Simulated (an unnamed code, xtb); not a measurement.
One start relaxed at several levels (xtb for GFN2-xTB, else the unnamed code in def2-TZVP; the unnamed code runs restricted): Al2(mu-Me)2H4 (intended: bonds 1 Al–Al, 4 Al–C, 4 Al–H, 6 C–H), every atom displaced at random, sigma 0.10 A.

```xyz
14

Al    -0.0081     1.1296    -0.6833
Al     0.2604    -0.6999     0.9974
C     -1.4867     0.2866     0.2332
H     -2.1242     0.9487     0.2030
H     -2.2020    -0.1334     1.2041
H     -1.7659    -0.5334    -0.3795
H      0.6108     2.4738     0.0181
H     -0.2580     1.1576    -2.0806
C      1.3417    -0.4713    -0.5923
H      2.4368    -1.0593    -0.1390
H      2.0826     0.1110    -0.9438
H      0.9069    -1.0230    -1.3656
H      0.3444     0.0478     2.4873
H     -0.1389    -2.2349     1.0413
```
Charge 0, spin multiplicity 1.

Bonds are judged by distance (1.2 times the sum of covalent radii, 1.32 for bridging hydrogen, 1.5 where pieces are held stiffly; atoms across a flat four-ring of two O, N, S or halogen bridges, and doubly bridged s-block atoms, are not joined).

```json
[
 {"level": "GFN2-xTB", "first stationary point": "minimum", "lowering from it (kcal/mol)": "0.0", "final structure": "same bonds", "point group": "C2v", "Al–Al bonds (Å)": "2.578", "Al–C bonds (Å)": "2.170 to 2.171", "Al–H bonds (Å)": "1.550 to 1.555", "lowest mode (cm⁻¹)": "88", "rough cost (core-s, shared machine)": "-"},
 {"level": "PBE", "first stationary point": "minimum", "lowering from it (kcal/mol)": "0.0", "final structure": "same bonds", "point group": "C2v", "Al–Al bonds (Å)": "2.574", "Al–C bonds (Å)": "2.147", "Al–H bonds (Å)": "1.592 to 1.594", "lowest mode (cm⁻¹)": "103", "rough cost (core-s, shared machine)": "300"},
 {"level": "PBE0", "first stationary point": "minimum", "lowering from it (kcal/mol)": "0.0", "final structure": "same bonds", "point group": "C2v", "Al–Al bonds (Å)": "___", "Al–C bonds (Å)": "___", "Al–H bonds (Å)": "___", "lowest mode (cm⁻¹)": "___", "rough cost (core-s, shared machine)": "500"}
]
```

### Question
Estimate the withheld PBE0 entries.

### Answer

- PBE0, Al–Al bonds (Å): 2.561
- PBE0, Al–C bonds (Å): 2.130
- PBE0, Al–H bonds (Å): 1.583 to 1.585
- PBE0, lowest mode (cm⁻¹): 107

GFN2-xTB: Another start of this set ends 12.8 kcal/mol lower at this level (bonds 1 Al–Al, 2 Al–C, 6 Al–H, 1 C–C, 5 C–H; C1).
